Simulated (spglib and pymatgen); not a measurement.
# SbAsPd5: a form to analyse

An unreduced description of a crystal follows.

```yaml
crystal:
  lattice:
    - [7.02474, 12.75445, -15.83325]
    - [-8.25382, 2.51155, -1.63880]
    - [0.80941, 11.66703, -9.72536]
  atoms:
    - { symbol: As, position: [0.18967, 0.86896, 0.61862] }
    - { symbol: As, position: [0.18967, 0.36896, 0.11862] }
    - { symbol: As, position: [0.18967, 0.86896, 0.11862] }
    - { symbol: As, position: [0.68967, 0.36896, 0.61862] }
    - { symbol: Pd, position: [0.77887, 0.36896, 0.19022] }
    - { symbol: Pd, position: [0.20727, 0.79736, 0.76182] }
    - { symbol: Pd, position: [0.92207, 0.94056, 0.47542] }
    - { symbol: Pd, position: [0.33275, 0.36896, 0.26118] }
    - { symbol: Pd, position: [0.02887, 0.79736, 0.19022] }
    - { symbol: Pd, position: [0.40403, 0.36896, 0.61862] }
    - { symbol: Pd, position: [0.97531, 0.36896, 0.61862] }
    - { symbol: Pd, position: [0.35047, 0.94056, 0.04702] }
    - { symbol: Pd, position: [0.77887, 0.79736, 0.19022] }
    - { symbol: Pd, position: [0.45727, 0.79736, 0.76182] }
    - { symbol: Pd, position: [0.61787, 0.01152, 0.33350] }
    - { symbol: Pd, position: [0.04659, 0.01152, 0.97606] }
    - { symbol: Pd, position: [0.60047, 0.94056, 0.04702] }
    - { symbol: Pd, position: [0.60047, 0.36896, 0.04702] }
    - { symbol: Pd, position: [0.35047, 0.36896, 0.04702] }
    - { symbol: Pd, position: [0.17207, 0.94056, 0.47542] }
    - { symbol: Pd, position: [0.04659, 0.36896, 0.97606] }
    - { symbol: Pd, position: [0.76147, 0.72640, 0.90374] }
    - { symbol: Pd, position: [0.02887, 0.36896, 0.19022] }
    - { symbol: Pd, position: [0.33275, 0.72640, 0.26118] }
    - { symbol: Sb, position: [0.18967, 0.36896, 0.61862] }
    - { symbol: Sb, position: [0.68967, 0.86896, 0.11862] }
    - { symbol: Sb, position: [0.68967, 0.36896, 0.11862] }
    - { symbol: Sb, position: [0.68967, 0.86896, 0.61862] }
```

Q: Reduce this cell to its standard setting and name the space group.

A: Cubic, point group m-3m, Pearson symbol cF112; the primitive cell holds 28 atoms. Sites, in one of the equivalent choices of origin:

Space group Fd-3m, origin choice 1 (No. 227); a = b = c = 12.4193 Å, α = β = γ = 90.00°

```json
[
 {"atom": "Sb", "site": "16c", "symmetry": ".-3m", "x": "0.1250", "y": "0.1250", "z": "0.1250"},
 {"atom": "As", "site": "16d", "symmetry": ".-3m", "x": "0.6250", "y": "0.6250", "z": "0.6250"},
 {"atom": "Pd", "site": "48f", "symmetry": "2.mm", "x": "0.0000", "y": "0.0000", "z": "0.2858"},
 {"atom": "Pd", "site": "32e", "symmetry": ".3m", "x": "0.3394", "y": "0.3394", "z": "0.3394"}
]
```

The structure is the DFT-relaxed one (GGA, GGA+U or r2SCAN) of Materials Project entry mp-541021. (spglib and pymatgen; tolerance 0.01 Å.)
